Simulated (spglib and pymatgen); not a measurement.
Given:

```cif
data_Ba2Te6
_chemical_formula_sum 'Ba2 Te6'
_space_group_name_H-M_alt 'P 1'
_space_group_IT_number 1
_cell_length_a 8.07664
_cell_length_b 8.07664
_cell_length_c 4.48623
_cell_angle_alpha 90.000
_cell_angle_beta 90.000
_cell_angle_gamma 90.000
loop_
_space_group_symop_operation_xyz
  'x, y, z'
loop_
_atom_site_label
_atom_site_type_symbol
_atom_site_fract_x
_atom_site_fract_y
_atom_site_fract_z
_atom_site_occupancy
Ba1 Ba 0.50000 0.50000 0.00000 1
Ba2 Ba 0.00000 0.00000 0.00000 1
Te1 Te 0.69944 0.80056 0.49254 1
Te2 Te 0.80056 0.30056 0.50746 1
Te3 Te 0.30056 0.19944 0.49254 1
Te4 Te 0.19944 0.69944 0.50746 1
Te5 Te 0.50000 0.00000 0.12814 1
Te6 Te 0.00000 0.50000 0.87186 1
```

**Question.** Find the space group, the conventional cell and the occupied Wyckoff positions.

**Answer.** Tetragonal, point group -42m, Pearson symbol tP8; the primitive cell holds 8 atoms. Sites, in one of the equivalent choices of origin:

Space group P-42₁m (No. 113); a = 8.077 Å, b = 8.077 Å, c = 4.486 Å, α = 90.00°, β = 90.00°, γ = 90.00°

```json
[
 {"atom": "Ba", "site": "2a", "symmetry": "-4..", "x": "0.0000", "y": "0.0000", "z": "0.0000"},
 {"atom": "Te", "site": "4e", "symmetry": "..m", "x": "0.3006", "y": "0.1994", "z": "0.4925"},
 {"atom": "Te", "site": "2c", "symmetry": "2.mm", "x": "0.5000", "y": "0.0000", "z": "0.1281"}
]
```

Coordinates from mp-8234 of the Materials Project (computed, not measured). Analysis: spglib and pymatgen, 0.01 Å.
